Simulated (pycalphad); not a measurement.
CALPHAD calculation (pycalphad, COST 507 light-alloy database (1999)), 1 atm. These are 1990s assessments: newer ones move some temperatures and phases. Amounts are mole fractions of atoms.

Compare equilibrium and Scheil-Gulliver solidification of Al-0.2076Zn-28.45Sn (wt.%).

Both start at the liquidus, 893 K. In full equilibrium the last liquid goes at 502 K (range 391 K), and at 500 K the alloy holds FCC_A1 + BCT_A5. With no diffusion in the solid (Scheil-Gulliver, steps of 2 K) the liquid lasts to an invariant point at 471 K (range 422 K), where the last 0.00 of it freezes; the solid then holds FCC_A1 0.92, BCT_A5 0.08.

| last step ahead of the change, T (K) | liquid left there | liquid composition there (wt.%) | solids forming below it |
|---|---|---|---|
| 893 | 1.00 | 0.21 Zn, 28.4 Sn | FCC_A1 |
| 502 | 0.08 | 0.36 Zn, 99.20 Sn | BCT_A5 + FCC_A1 |
| 471 | 0.00 | 7.9 Zn, 91.8 Sn | BCT_A5 + FCC_A1 + HCP_ZN |
Solids once formed stay as they are in this model, so peritectic reactions do not proceed; the changes are located to one step.

FCC_A1 is fcc; HCP_ZN is hcp (Zn); BCT_A5 is bct (Sn).
